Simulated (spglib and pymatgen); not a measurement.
Sm(MgBi)₂ in P-3m1

Space group P-3m1 (No. 164); a = 4.8697 Å, b = 4.8697 Å, c = 7.4057 Å, α = 90.00°, β = 90.00°, γ = 120.00°

```json
[
 {"atom": "Sm", "site": "1a", "symmetry": "-3m.", "x": "0.0000", "y": "0.0000", "z": "0.0000"},
 {"atom": "Mg", "site": "2d", "symmetry": "3m.", "x": "0.3333", "y": "0.6667", "z": "0.3575"},
 {"atom": "Bi", "site": "2d", "symmetry": "3m.", "x": "0.6667", "y": "0.3333", "z": "0.2404"}
]
```

**Question.** What layers does a cut along (012) meet, and what is the surface unit cell?

**Answer.** Surface mesh 4.870 Å × 11.224 Å, angle 90.0°, area 54.66 Å². The stacking repeats (up to a lateral shift) every 2.783 Å. Layers (atoms within 0.1 Å grouped), per mesh:

```json
[
 {"layer": "1", "height (Å)": "0.00", "atoms": "Mg", "gap to next (Å)": "0.54"},
 {"layer": "2", "height (Å)": "0.54", "atoms": "Bi", "gap to next (Å)": "0.52"},
 {"layer": "3", "height (Å)": "1.06", "atoms": "Sm", "gap to next (Å)": "0.52"},
 {"layer": "4", "height (Å)": "1.58", "atoms": "Bi", "gap to next (Å)": "0.54"},
 {"layer": "5", "height (Å)": "2.12", "atoms": "Mg", "gap to next (Å)": "0.66"}
]
```

Coordinates from mp-1068021 of the Materials Project (computed, not measured). By spglib and pymatgen, symprec 0.01 Å.
